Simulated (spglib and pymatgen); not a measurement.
Space group Pm-3m (No. 221); a = b = c = 2.992 Å, α = β = γ = 90.00°

```json
[
 {"atom": "Fe", "site": "1a", "symmetry": "m-3m", "x": "0.0000", "y": "0.0000", "z": "0.0000"},
 {"atom": "Rh", "site": "1b", "symmetry": "m-3m", "x": "0.5000", "y": "0.5000", "z": "0.5000"}
]
```

All Fe atoms are moved by 0.15 Å along [001], the rest is kept.

Problem. Give the symmetry of the changed crystal and its independent sites.

Solution. Tetragonal, point group 4mm (order 8, from 48), Pearson symbol tP2. Sites in one of the equivalent settings:

Space group P4mm (No. 99); a = 2.992 Å, b = 2.992 Å, c = 2.992 Å, α = 90.00°, β = 90.00°, γ = 90.00°

| atom | site | symmetry | x | y | z |
|---|---|---|---|---|---|
| Fe | 1a | 4mm | 0.0000 | 0.0000 | 0.0501 |
| Rh | 1b | 4mm | 0.5000 | 0.5000 | 0.5000 |

Structure: Materials Project mp-1918, relaxed with DFT. By spglib and pymatgen, symprec 0.01 Å.
